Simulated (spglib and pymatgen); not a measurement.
Space group P-62m (No. 189); a = b = 5.4730 Å, c = 5.0700 Å, α = β = 90.00°, γ = 120.00°

```tsv
atom	site	symmetry	x	y	z
Li	1b	-62m	0.0000	0.0000	0.5000
Mg	3f	m2m	0.3286	0.3286	0.0000
Mg	2d	-6..	0.3333	0.6667	0.5000
```

Q: Generate every atomic position in the conventional cell.

A: 6 atoms, in fractional coordinates:

```
atom       x       y       z
----  ------  ------  ------
Li    0.0000  0.0000  0.5000
Mg    0.0000  0.6714  0.0000
Mg    0.3286  0.3286  0.0000
Mg    0.6714  0.0000  0.0000
Mg    0.3333  0.6667  0.5000
Mg    0.6667  0.3333  0.5000
```

Structure: Materials Project mp-1094558, relaxed with DFT. By spglib and pymatgen, symprec 0.01 Å.
